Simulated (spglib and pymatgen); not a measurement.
Space group P6₃/mmc (No. 194); a = b = 4.137 Å, c = 15.267 Å, α = β = 90.00°, γ = 120.00°

| atom | site | symmetry | x | y | z |
|---|---|---|---|---|---|
| La | 2b | -6m2 | 0.0000 | 0.0000 | 0.2500 |
| Br | 4f | 3m. | 0.3333 | 0.6667 | 0.1242 |

**Question.** Do the factor-group analysis of the Γ-point phonons.

**Answer.** Point group 6/mmm, 6 atoms in the primitive cell, 18 modes. Γ = A1g + 2B1g + E1g + 2E2g + 2A2u + B2u + 2E1u + E2u. Acoustic: A2u + E1u. IR active: A2u + E1u. Raman active: A1g + E1g + 2E2g. Silent: 2B1g + B2u + E2u. (Labels as in phonopy's character tables, standard setting.)

**Question.** Which tensor components does the point group allow?

**Answer.** 
```
Property                                                                               Result
------------------------  -------------------------------------------------------------------
Point group                                                                             6/mmm
Centre of inversion                                                                       yes
Chiral (Sohncke) group                                                                     no
Spontaneous polarisation                                                            forbidden
Dielectric tensor                                       2 independent; non-zero ε11, ε22, ε33
Piezoelectric tensor                                                                 all zero
Elastic tensor            5 independent; non-zero C11, C12, C13, C22, C23, C33, C44, C55, C66
```

(Cartesian frame: a along x, b in the xy plane; Voigt indices.)

The structure is the DFT-relaxed one (GGA, GGA+U or r2SCAN) of Materials Project entry mp-28572. By spglib and pymatgen, symprec 0.01 Å.
